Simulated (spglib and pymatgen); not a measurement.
Space group P6/mmm (No. 191); a = b = 5.069 Å, c = 7.851 Å, α = β = 90.00°, γ = 120.00°

```
atom  site  symmetry       x       y       z
----  ----  --------  ------  ------  ------
Er      1a     6/mmm  0.0000  0.0000  0.0000
Co      6i       2mm  0.5000  0.5000  0.2501
Ge      2c      -6m2  0.3333  0.6667  0.0000
Ge      2d      -6m2  0.3333  0.6667  0.5000
Ge      2e       6mm  0.0000  0.0000  0.3444
```

Task: Compute the powder pattern for neutron radiation (λ = 1.5401 Å).

Result: Simulated powder pattern, neutron, λ = 1.5401 Å (kinematic, ideal powder, no thermal factors, coherent scattering alone; the 30 strongest lines at most, above 1 %, up to 2θ = 90°):

```json
[
 {"2θ (°)": "22.63", "d (Å)": "3.925", "I/Imax (%)": "11", "hkl": "(0002)"},
 {"2θ (°)": "30.52", "d (Å)": "2.926", "I/Imax (%)": "9.3", "hkl": "(1 0 -1 2)"},
 {"2θ (°)": "34.23", "d (Å)": "2.617", "I/Imax (%)": "7.5", "hkl": "(0003)"},
 {"2θ (°)": "35.38", "d (Å)": "2.534", "I/Imax (%)": "100", "hkl": "(1 1 -2 0)"},
 {"2θ (°)": "40.07", "d (Å)": "2.248", "I/Imax (%)": "34", "hkl": "(1 0 -1 3)"},
 {"2θ (°)": "41.08", "d (Å)": "2.195", "I/Imax (%)": "15", "hkl": "(2 0 -2 0)"},
 {"2θ (°)": "42.40", "d (Å)": "2.129", "I/Imax (%)": "83", "hkl": "(1 1 -2 2)"},
 {"2θ (°)": "46.20", "d (Å)": "1.963", "I/Imax (%)": "15", "hkl": "(0004)"},
 {"2θ (°)": "47.40", "d (Å)": "1.916", "I/Imax (%)": "39", "hkl": "(2 0 -2 2)"},
 {"2θ (°)": "50.04", "d (Å)": "1.821", "I/Imax (%)": "23", "hkl": "(1 1 -2 3)"},
 {"2θ (°)": "50.91", "d (Å)": "1.792", "I/Imax (%)": "25", "hkl": "(1 0 -1 4)"},
 {"2θ (°)": "54.50", "d (Å)": "1.682", "I/Imax (%)": "20", "hkl": "(2 0 -2 3)"},
 {"2θ (°)": "59.50", "d (Å)": "1.552", "I/Imax (%)": "17", "hkl": "(1 1 -2 4)"},
 {"2θ (°)": "60.51", "d (Å)": "1.528", "I/Imax (%)": "5.7", "hkl": "(2 1 -3 2)"},
 {"2θ (°)": "63.50", "d (Å)": "1.463", "I/Imax (%)": "37", "hkl": "(3 0 -3 0)"},
 {"2θ (°)": "66.67", "d (Å)": "1.401", "I/Imax (%)": "29", "hkl": "(2 1 -3 3)"},
 {"2θ (°)": "68.34", "d (Å)": "1.371", "I/Imax (%)": "39", "hkl": "(3 0 -3 2)"},
 {"2θ (°)": "72.11", "d (Å)": "1.308", "I/Imax (%)": "6.4", "hkl": "(0006)"},
 {"2θ (°)": "74.16", "d (Å)": "1.277", "I/Imax (%)": "13", "hkl": "(3 0 -3 3)"},
 {"2θ (°)": "74.84", "d (Å)": "1.267", "I/Imax (%)": "57", "hkl": "(2 2 -4 0)"},
 {"2θ (°)": "74.85", "d (Å)": "1.267", "I/Imax (%)": "29", "hkl": "(2 1 -3 4)"},
 {"2θ (°)": "75.78", "d (Å)": "1.254", "I/Imax (%)": "2.8", "hkl": "(1 0 -1 6)"},
 {"2θ (°)": "79.37", "d (Å)": "1.206", "I/Imax (%)": "7.9", "hkl": "(2 2 -4 2)"},
 {"2θ (°)": "82.05", "d (Å)": "1.173", "I/Imax (%)": "11", "hkl": "(3 0 -3 4)"},
 {"2θ (°)": "82.93", "d (Å)": "1.163", "I/Imax (%)": "3.8", "hkl": "(3 1 -4 2)"},
 {"2θ (°)": "82.96", "d (Å)": "1.163", "I/Imax (%)": "73", "hkl": "(1 1 -2 6)"},
 {"2θ (°)": "84.93", "d (Å)": "1.141", "I/Imax (%)": "11", "hkl": "(2 2 -4 3)"},
 {"2θ (°)": "86.50", "d (Å)": "1.124", "I/Imax (%)": "1.4", "hkl": "(2 0 -2 6)"},
 {"2θ (°)": "88.47", "d (Å)": "1.104", "I/Imax (%)": "21", "hkl": "(3 1 -4 3)"},
 {"2θ (°)": "89.12", "d (Å)": "1.097", "I/Imax (%)": "4.8", "hkl": "(4 0 -4 0)"}
]
```

Coordinates from mp-1103894 of the Materials Project (computed, not measured). (spglib and pymatgen; tolerance 0.01 Å.)
